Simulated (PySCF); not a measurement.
Gas-phase reaction: 4 O + 3 BH → B(OH)3 + B2O

Energies from PySCF (xtb for GFN2), thermal terms from the rigid-rotor harmonic-oscillator model, ideal gas at 1 bar. S°(298 K) at PBE0/def2-TZVP differs from the NASA 1993 table for B2O (+19 J/mol/K); whether the harmonic model or the table's entry is off was not settled. † marks an energy on the PBE0/def2-TZVP geometry and frequencies; other levels use their own. MP2 freezes the core. 6-31G* has spherical d functions here. Open shells (unrestricted): O (multiplicity 3, electronic degeneracy 9); the rest are closed-shell singlets. GFN2 has no spin-polarisation term. Spin-orbit splitting is ignored; it lowers the true energy and changes the entropy of O. B3LYP is the form with VWN-RPA correlation. MP2 isn't extrapolated to the basis-set limit; its ΔH°(298 K) is -3168.9 kJ in def2-SVP and -3247.3 kJ in def2-TZVPP. The harmonic model lacks anharmonicity and excited electronic states, which grow with temperature; levels with a mode under 35 cm⁻¹ are left out. Strong static correlation: B2O. Internal rotation in B(OH)3 is treated as a harmonic vibration of one conformer, which makes the entropy rough. Soft modes under 120 cm⁻¹ make the harmonic entropy rough for B2O.

ΔH° and ΔS° at 298 K: B3LYP/6-31G* -3070 kJ, -658 J/K; B3LYP/def2-TZVP† -3110 kJ, -645 J/K; GFN2-xTB -4500 kJ, -662 J/K; MP2/def2-SVP† -3169 kJ, -645 J/K; PBE/def2-TZVP† -3274 kJ, -645 J/K; PBE0/def2-SVP† -3202 kJ, -645 J/K.

Q: With the heat capacities included, give log10 K (1 bar) at 500, 600, 1400, 1600, 2500 K from B3LYP/6-31G*, B3LYP/def2-TZVP†, GFN2-xTB, MP2/def2-SVP†, PBE/def2-TZVP†, PBE0/def2-SVP†.

A: 
| T (K) | B3LYP/6-31G* | B3LYP/def2-TZVP† | GFN2-xTB | MP2/def2-SVP† | PBE/def2-TZVP† | PBE0/def2-SVP† |
|---|---|---|---|---|---|---|
| 500 | 286.1 | 290.9 | 435.2 | 297.1 | 308.1 | 300.6 |
| 600 | 232.5 | 236.6 | 356.8 | 241.8 | 250.9 | 244.7 |
| 1400 | 79.3 | 81.4 | 132.5 | 83.6 | 87.5 | 84.9 |
| 1600 | 64.9 | 66.9 | 111.4 | 68.8 | 72.2 | 69.9 |
| 2500 | 28.8 | 30.3 | 58.6 | 31.5 | 33.7 | 32.2 |
